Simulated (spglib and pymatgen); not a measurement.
Y2Mn2O7: one structure

The cell below is in an arbitrary setting: basis, origin, orientation and order of atoms are not standard.

```
Y2Mn2O7
1.0
    0.00000     0.00000     9.90130
    4.95065     4.95065     9.90130
    0.00000     4.95065     4.95065
Mn O Y
4 14 4
Direct
  0.38962   0.90910   0.53469
  0.88962   0.40910   0.03469
  0.88962   0.90910   0.03469
  0.88962   0.40910   0.53469
  0.96721   0.65910   0.53469
  0.56203   0.65910   0.53469
  0.26462   0.65910   0.53469
  0.81203   0.15910   0.53469
  0.56203   0.06428   0.12951
  0.21721   0.15910   0.53469
  0.21721   0.75392   0.93987
  0.96721   0.25392   0.93987
  0.81203   0.56428   0.12951
  0.56203   0.65910   0.93987
  0.81203   0.15910   0.93987
  0.21721   0.15910   0.12951
  0.96721   0.65910   0.12951
  0.51462   0.15910   0.53469
  0.38962   0.40910   0.03469
  0.88962   0.90910   0.53469
  0.38962   0.90910   0.03469
  0.38962   0.40910   0.53469
```

### Question
What is the symmetry of this crystal? Give space group, standard cell and sites.

### Answer
Cubic, point group m-3m, Pearson symbol cF88; the primitive cell holds 22 atoms. Sites, in one of the equivalent choices of origin:

Space group Fd-3m, origin choice 1 (No. 227); a = b = c = 9.9013 Å, α = β = γ = 90.00°

```
atom  site  symmetry       x       y       z
----  ----  --------  ------  ------  ------
Y      16c      .-3m  0.1250  0.1250  0.1250
Mn     16d      .-3m  0.6250  0.6250  0.6250
O       8a      -43m  0.0000  0.0000  0.0000
O      48f      2.mm  0.0000  0.0000  0.2974
```

Coordinates from mp-18831 of the Materials Project (computed, not measured). By spglib and pymatgen, symprec 0.01 Å.
